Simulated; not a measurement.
Worked example: self-consistent single point of VBi (F-43m, 2 atoms in the cell) in the unnamed code.

Computed with PBEsol, default PAW files made with PBE (plane waves; the unnamed code).

```xyz
2
Lattice="0.0000 3.3009 3.3009 3.3009 0.0000 3.3009 3.3009 3.3009 0.0000" Properties=species:S:1:pos:R:3 pbc="T T T"
Bi     1.6505     1.6505     1.6505
V      0.0000     0.0000     0.0000
```
Moments meant for the start (each program seeds them in its own way; μB, in the order of the atoms Bi V): 0.0 2.0.

Reference input (self-consistent single point, DFT, PBEsol, plane waves, default PAW files made with PBE): kpoints.mp_grid.grid = 11 11 11; hamiltonian.xc = pbesol; hamiltonian.pseudopotentials = {kind: paw} (the program's default PAW files); magnetization.spin_polarized = true; scf.occupations.method = fermi_dirac; scf.occupations.width = 0.05 eV. This run's input differs from it in these lines:

Input for the unnamed code:
```diff
@@ -16,3 +16,3 @@
 scf:
-  occupations: { method: fermi_dirac, width: 0.05 }
+  occupations: { method: fermi_dirac, width: 0.1 }
 output:
```

Output, abridged:

```
SCF iter   1: F=—  HF=-15124.847925 eV  |F-HF|=—  |Δ(HF+E_count)|=         —  Δρ=1.62e-2 (↑1.45e-2 ↓1.62e-2)  dr2=3.50e-1  dr2_m=7.83e-2  M=2.001 μB ∫|m|=2.440 μB  β_m=0.30  ethr=1.25e-3  ⟨swp⟩=1.0  Hψ=11685  notcnv=0
Mixer restart at iter 1: flushing history
all-band conjugate gradients solve this SCF's bands
preconditioner: auto → Kerker (q_TF=auto, 2.331 Å⁻¹)
spin=Collinear: Kerker preconditioning applied to the charge; magnetization (m = ρ↑ − ρ↓) channel mixes plain (no charge-response kernel on spin).
   [... lines left out ...]
SCF iter  11: F=—  HF=-15125.053964 eV  |F-HF|=—  |Δ(HF+E_count)|=   2.07e-7  Δρ=4.74e-6 (↑4.74e-6 ↓2.78e-6)  dr2=7.92e-8  dr2_m=1.35e-9  M=2.006 μB ∫|m|=2.708 μB  β_m=0.99  ethr=1.05e-9  ⟨swp⟩=2.8  Hψ=3391  notcnv=0
SCF iter  12: F=-15125.053964 eV  HF=-15125.053964 eV  |F-HF|=6.32e-9  |Δ(HF+E_count)|=   2.38e-8  Δρ=3.14e-6 (↑3.14e-6 ↓1.30e-6)  dr2=2.36e-8  dr2_m=9.92e-10  M=2.006 μB ∫|m|=2.708 μB  ethr=2.83e-10  ⟨swp⟩=3.0  Hψ=6815  notcnv=0
SCF 1 converged in 12 iterations: F = -15125.053964 eV  dr2 = 2.36e-8
Magnetization: 2.0056 μB (15.0028 up, 12.9972 down)
Absolute magnetization: 2.7155 μB (∫|ρ↑−ρ↓|, with the PAW one-centre terms)
Spin contamination: 0.1560 ħ² per cell (⟨S²⟩ above its minimum at these occupations)
Per-site moments (μB) at R_I (Å): [(-0.1858040382072604, 1.1792053803068245), (2.1518445869257126, 1.1792053803068245)]
Free energy (F): -15125.053964 eV
Internal energy: -15124.955288 eV  (E = F + TS)
E sigma→0 (E₀):  -15125.004626 eV
Entropy (-TS):   -0.098675 eV (-49.338 meV/atom)
Fermi energy:    6.131036 eV
--- Forces (eV/Å), atoms counted from 1 ---
  atom   1  Bi    -0.00000000     0.00000000    -0.00000000
  atom   2  V      0.00000000    -0.00000000    -0.00000000
--- Stress (GPa, compression-positive) ---
       -5.767007       0.000000       0.000000
        0.000000      -5.767007       0.000000
       -0.000000       0.000000      -5.767007
  P = ⅓ Tr σ = -5.7670 GPa (-57.670 kbar)
  The stress holds the Pulay correction. Without it, at fixed plane waves, as pw.x and ABINIT print it: P = -5.7857 GPa
```

The run converged in 12 iterations. Against the reference run the free energy goes down by 18.2 meV/atom, the pressure hardly changes (-5.81 to -5.77 GPa) and the size of the net moment stays at 1.00 μB/atom.

The starting cell was generated: these elements placed on a structure prototype, without a prior relaxation; it need not be a known phase or ordering of this composition. Its lattice was rescaled by a random factor within 2.5 % of one. With one magnetic atom in the cell only a parallel order is possible. With a pressure of about -6 GPa the cell is away from its equilibrium volume at this level. The unnamed code's pressure includes its estimate of the finite-basis (Pulay) stress.
